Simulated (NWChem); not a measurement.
# C$_{2}$H$_{7}$FSi; SMILES C[SiH2]CF

```xyz
11

C     -1.0270     1.5349     0.1416
Si     0.6146     0.6629    -0.1724
C      0.4712    -1.1534     0.4134
F     -0.6154    -1.7463    -0.2410
H     -1.2237     1.6350     1.2281
H     -1.0488     2.5464    -0.3102
H     -1.8466     0.9346    -0.3026
H      0.9383     0.6613    -1.6426
H      1.7520     1.3159     0.5735
H      0.3043    -1.2090     1.5144
H      1.3941    -1.7370     0.1928
```
Atoms are numbered in this order, from 1.

Computed with NWChem. Medium grid unless said otherwise, to which SCAN and Minnesota functionals are sensitive. Structure relaxed at the PBE-D3(BJ)/def2-SVP level. Total energies of different functionals are on different scales.

```csv
level,energy (Ha),highest occupied level (eV),orbital gap (eV),dipole (D),relative time
B3LYP/def2-SVP,-469.5470,-8.07,9.16,1.39,1
PBE/def2-SVP,-469.1556,-6.75,7.17,1.24,2
B3PW91/def2-SVP,-469.4331,-8.09,9.29,1.41,1
CAM-B3LYP/def2-SVP,-469.4516,-9.72,12.08,1.45,4
"LC-wPBE (HJS exchange hole, range parameter 0.4 per bohr)/def2-SVP",-469.2996,-11.08,14.69,1.47,4
HCTH/407/def2-SVP,-469.5415,-6.99,7.30,1.29,1
BP86/def2-SVP,-469.5449,-6.86,7.24,1.26,1
MN15/def2-SVP,-469.1738,-9.06,10.95,1.43,1
MN15-L/def2-SVP,-469.2436,-7.43,8.16,1.40,1
LRC-wPBEh/def2-SVP,-469.2382,-10.19,13.21,1.43,4
```

Relative times are rough (shared machine, one core).
